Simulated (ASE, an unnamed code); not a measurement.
# Random rock-salt alloy of LiF and LiH (64 atoms): a single point, part 2 of 2

Wanted: forces, charges and levels of random rock-salt alloy of LiF and LiH (64 atoms).

unnamed code; Kohn-Sham DFT, PBEsol, PAW (set soft_2), plane waves.

The cell: 32 Li, 28 H and 4 F. The host structure and its lattice constant were typed by rule, without a check against the phase diagram. Only the Γ point is sampled, in a cell whose shortest periodic width is 8 Å.

So far: Set-up; Plane-wave single point.

### 2. Plane-wave single point (continued)

Valence density in the ac plane at fractional y = 0.245, with atoms of Li and F and H within 0.2 Å of it. It is the smooth field of the valence electrons, not physical close to the nuclei.

Ten steps, logarithmic in the rise over the least value, from '_' (0 e/Å³) to '@' (11 e/Å³), each cell a mean:
```
==--..__--####==..==##@@%%++::..++##**....::==
::..______----..__::==**++--..__..--..____..::
..__________________::::::..__________________
..______..::::..______....______..::..______..
**--__..::====::..__==****..__::--==--..__::**
%%++__..--++++--..__**%%%%--__::==++--::__==%%
##==____::----::..__==##**..__..--==--..__::**
::______..::::..______::..____....::..______::
::::__________________..__________________..::
**++::____----..__..::::::..____::--..__..--++
@@##==..--##%%==__..--====::__::**%%++..::++%%
@@%%==..--%%%%++__..--++==::__::##%%**..::**@@
%%**--__..++++::__..::----..____==**--__..==##
==--..______________......________________::--
..______::----::________________......______..
++::__::++####==::__::====____..::--::..____--
%%++..--##@@@@**--__++%%##::__::==++--::__::##
%%++..--##@@@@##--__++%%##--__::==++--::__::##
==::__::==##**==::__..==--____..::--::..____--
________::----::______....______......________
....______....____..--==--::______..________..
--::..__..++++::__--**%%##==..__==**++..__::--
++--..__--%%%%++..==%%@@@@**::..**@@##::..::==
```
Columns run along a (8.2 Å), rows up along c (8.2 Å). Atoms in or near the plane, at fractional coordinates: Li at (0.00, 0.25), F at (0.25, 0.25), Li at (0.25, 0.00), H at (0.00, 0.00), Li at (0.99, 0.74), H at (0.25, 0.75), Li at (0.25, 0.50), F at (0.00, 0.50), Li at (0.50, 0.25), H at (0.75, 0.25), Li at (0.75, 0.00), F at (0.50, 0.00), Li at (0.50, 0.75), H at (0.74, 0.75) and more.

Mean intrinsic-atomic-orbital charges: F -0.83, H -0.58, Li +0.61 e. The charge on Li changes by +0.035 e for each F neighbour that takes the place of another kind, on average.

### 3. Distances and neighbours

These statistics describe the geometry on which the runs were made.

Density 1.00 g/cm³, 8.465 Å³ an atom.

Pair distribution functions g(r), in bins of 0.2 Å:

```csv
r (Å),total,Li-Li,Li-H,Li-F,H-H,H-F,F-F
1.90,0.62,0.00,1.24,1.29,0.00,0.00,0.00
2.10,4.26,0.00,8.55,8.45,0.00,0.00,0.00
2.30,0.00,0.00,0.00,0.00,0.00,0.00,0.00
2.50,0.00,0.00,0.00,0.00,0.00,0.00,0.00
2.70,0.00,0.00,0.00,0.00,0.00,0.00,0.00
2.90,4.88,9.76,0.00,0.00,9.67,10.22,6.50
3.10,0.00,0.00,0.00,0.00,0.00,0.00,0.00
3.30,0.00,0.00,0.00,0.00,0.00,0.00,0.00
3.50,2.14,0.00,4.29,4.32,0.00,0.00,0.00
3.70,0.02,0.00,0.04,0.00,0.00,0.00,0.00
3.90,0.01,0.00,0.00,0.00,0.03,0.00,0.00
4.10,1.21,2.43,0.00,0.00,2.35,2.78,0.00
4.30,0.00,0.00,0.00,0.00,0.00,0.00,0.00
4.50,3.61,0.00,7.21,7.45,0.00,0.00,0.00
4.70,0.28,0.00,0.59,0.32,0.00,0.00,0.00
4.90,1.97,4.06,0.00,0.00,3.88,3.67,3.27
5.10,1.27,2.43,0.00,0.00,2.57,3.12,1.06
5.30,0.00,0.00,0.00,0.00,0.00,0.00,0.00
5.50,0.00,0.00,0.00,0.00,0.00,0.00,0.00
5.70,1.10,2.16,0.00,0.00,2.24,2.20,2.44
5.90,0.12,0.27,0.00,0.00,0.21,0.11,0.80
6.10,2.70,0.00,5.40,5.41,0.00,0.00,0.00
6.30,0.10,0.24,0.00,0.00,0.18,0.14,0.00
6.50,1.85,3.65,0.00,0.00,3.69,3.94,2.60
6.70,1.63,0.00,3.27,3.25,0.00,0.00,0.00
6.90,0.14,0.02,0.27,0.29,0.02,0.00,0.00
7.10,0.53,1.06,0.00,0.00,1.12,0.62,4.33
7.30,1.45,0.00,2.89,2.94,0.00,0.00,0.00
```

Bonds by pair of elements; cutoffs follow the first minimum of g(r), held within bounds set by covalent radii, and pairs that aren't listed don't count as bonded (cutoffs were set anew for this text, so counts can differ from the run's own analysis):

| pair A-B | cutoff (Å) | bonds | mean length (Å) | spread (Å) | shortest (Å) | B about A | A about B |
| --- | --- | --- | --- | --- | --- | --- | --- |
| Li-H | 2.31 | 168 | 2.04 | 0.028 | 1.98 | 5.25 | 6 |
| Li-F | 2.48 | 24 | 2.04 | 0.03 | 1.98 | 0.75 | 6 |

How many atoms have how many bonded neighbours:

```
element  mean   6
      F     6   4
      H     6  28
     Li     6  32
```

Bond angles, per cent of each kind in bins of 5°:

```csv
angle (°),Li-H-Li,H-Li-H,F-Li-H,Li-F-Li
85–90,41.0,40.7,40.2,40.0
90–95,39.0,39.6,38.4,40.0
95–100,0.0,0.0,0.0,0.0
100–105,0.0,0.0,0.0,0.0
105–110,0.0,0.0,0.0,0.0
110–115,0.0,0.0,0.0,0.0
115–120,0.0,0.0,0.0,0.0
120–125,0.0,0.0,0.0,0.0
125–130,0.0,0.0,0.0,0.0
130–135,0.0,0.0,0.0,0.0
135–140,0.0,0.0,0.0,0.0
140–145,0.0,0.0,0.0,0.0
145–150,0.0,0.0,0.0,0.0
150–155,0.0,0.0,0.0,0.0
155–160,0.0,0.0,0.0,0.0
160–165,0.0,0.0,0.0,0.0
165–170,0.0,0.0,0.0,0.0
170–175,0.0,0.0,0.0,0.0
175–180,20.0,19.8,21.4,20.0
```

Bond angles (no mean is given where the spread exceeds 20°):

| angle | count | mean (°) | spread (°) |
| --- | --- | --- | --- |
| Li-H-Li | 420 | - | - |
| H-Li-H | 364 | - | - |
| F-Li-H | 112 | - | - |
| Li-F-Li | 60 | - | - |
| F-Li-F | 4 | 89.6 | 0.9 |

For some of the pairs, g(r) has its first main peak near 2.88 Å (Li-Li), 2.03 Å (Li-H), 2.03 Å (Li-F), 2.88 Å (H-H) and 2.88 Å (H-F). Counting bonds as in the table, all F atoms have 6, all H atoms have 6 and all Li atoms have 6 bonded neighbours.

The surroundings of H62, picked at random, nearest first, numbered as they follow in the input and with coordinates relative to it.

| atom | x | y | z | distance (Å) | bonds | intrinsic-atomic-orbital charge (e) | Fx | Fy | Fz (eV/Å) |
| --- | --- | --- | --- | --- | --- | --- | --- | --- | --- |
| H62 | 0.00 | 0.00 | 0.00 | 0.00 | 6 | -0.58 | -0.028 | 0.041 | -0.013 |
| Li61 | 2.02 | 0.02 | 0.02 | 2.02 | 6 | 0.62 | -0.018 | 0.031 | -0.022 |
| Li43 | -0.01 | -2.02 | -0.01 | 2.02 | 6 | 0.62 | -0.082 | 0.057 | 0.090 |
| Li57 | -0.02 | 0.05 | -2.03 | 2.03 | 6 | 0.59 | 0.040 | -0.088 | 0.024 |
| Li59 | -0.01 | 2.05 | 0.00 | 2.05 | 6 | 0.62 | 0.020 | -0.013 | 0.059 |
| Li49 | -0.01 | 0.01 | 2.06 | 2.06 | 6 | 0.62 | 0.003 | -0.037 | -0.085 |
| Li29 | -2.08 | 0.04 | -0.01 | 2.08 | 6 | 0.59 | 0.071 | -0.105 | 0.058 |
| H44 | 1.97 | -2.01 | 0.00 | 2.82 | 6 | -0.59 | 0.117 | -0.083 | 0.001 |
| H48 | -0.05 | -2.01 | -2.03 | 2.86 | 6 | -0.60 | 0.110 | -0.080 | 0.009 |
| F40 | -0.03 | -2.02 | 2.03 | 2.86 | 6 | -0.83 | 0.096 | -0.082 | 0.046 |
| H64 | -0.01 | 2.04 | -2.02 | 2.87 | 6 | -0.58 | -0.043 | 0.024 | -0.039 |
| H26 | -2.05 | -0.02 | -2.01 | 2.88 | 6 | -0.58 | -0.006 | 0.087 | -0.057 |
| F60 | 2.03 | 2.04 | 0.00 | 2.88 | 6 | -0.83 | 0.009 | 0.037 | 0.038 |

The column of bonds counts only the pairs Li-H within 2.31 Å, Li-F within 2.48 Å; other neighbours, such as metal atoms beside each other in a compound, aren't counted, and periodic images can show an atom twice.

### 4. Outcome

| Quantity | Value |
| --- | --- |
| free energy per atom | -158.8968 eV/atom |
| density | 1 g/cm³ |
| pressure | -1.125 GPa |
| r.m.s. force component | 0.06571 eV/Å |
| gap (highest filled to lowest empty level) | 3.245 eV |
| wall time of the 1 DFT run | 3.6 s |

The highest filled and lowest empty levels differ by 3.25 eV at Γ alone; the mesh holds the band edges only if they fold onto it, so the gap at this level can be narrower or closed, while semilocal functionals tend to narrow gaps against experiment. Counting bonds as in the table, all F atoms have 6, all H atoms have 6 and all Li atoms have 6 bonded neighbours.

Wall times in the study that this comes from, which may hold more runs than are used here (Li8H7F, 64 atoms), on shared hosts:

| program | run | level | k-mesh | cutoff | hardware | wall time |
| --- | --- | --- | --- | --- | --- | --- |
| ASE | building the cell | – | – | – | 1 thread of Intel Xeon at 2.80GHz (Skylake/Cascade Lake) | 0.67 s |
| unnamed code | SCF and DOS | PBEsol | 1×1×1 | 420 eV | 8 threads of Arm Neoverse N1 | 3.6 s |

[Logs are printed without paths, hosts, clocks, repeated set-up lines and the standing remarks that a program may print on its own settings, such as how far it seeks lower states.]

[Hosts, paths, dates, database ids (printed as entryN), source tags and the programs' standing remarks are cut or masked in the printed files.]
